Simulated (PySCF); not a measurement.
Gas-phase reaction: 3 InCH3 + 5 C2H4 → 3 In(CH3)3 + C4H2

Computed with PySCF and rigid-rotor harmonic-oscillator thermochemistry at 1 bar. † marks an energy on the PBE0/def2-TZVP geometry and frequencies. MP2 freezes the core. All species are closed-shell singlets. B3LYP is the form with VWN-RPA correlation. In: scalar-relativistic def2 core potential, no spin-orbit coupling. InCH3: computed as isolated molecules; such fragments, hydroxides, amides, oligomers or adducts are transient or little studied in the gas. MP2 isn't extrapolated to the basis-set limit.

BLYP/def2-TZVP† gives ΔH°(298 K) = 91 kJ.

Task: What do B3LYP/def2-TZVP†, MP2/def2-TZVPP†, ωB97X-V/def2-TZVP† give?

Result: B3LYP/def2-TZVP†: 58 kJ; MP2/def2-TZVPP†: -135 kJ; ωB97X-V/def2-TZVP†: -84 kJ. For scale, ΔH°(298 K) is 91 kJ at this level, -63 kJ at ωB97M-V/def2-TZVP†, and runs from -172 to 109 kJ over the 15 levels computed.
